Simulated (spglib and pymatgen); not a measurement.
Space group Pnma (No. 62); a = 5.406 Å, b = 6.661 Å, c = 4.363 Å, α = 90.00°, β = 90.00°, γ = 90.00°

| atom | site | symmetry | x | y | z |
|---|---|---|---|---|---|
| Fe | 4c | .m. | 0.0201 | 0.7500 | 0.3820 |
| Fe | 8d | 1 | 0.3242 | 0.0560 | 0.3514 |
| B | 4c | .m. | 0.1180 | 0.2500 | 0.0745 |

**Question.** Decompose the zone-centre vibrations into irreducible representations and say which are IR or Raman active.

**Answer.** Point group mmm, 16 atoms in the primitive cell, 48 modes. Γ = 7Ag + 5B1g + 7B2g + 5B3g + 5Au + 7B1u + 5B2u + 7B3u. Acoustic: B1u + B2u + B3u. IR active: 6B1u + 4B2u + 6B3u. Raman active: 7Ag + 5B1g + 7B2g + 5B3g. Silent: 5Au. (Labels as in phonopy's character tables, standard setting.)

Structure: Materials Project mp-973682, relaxed with DFT. By spglib and pymatgen, symprec 0.01 Å.
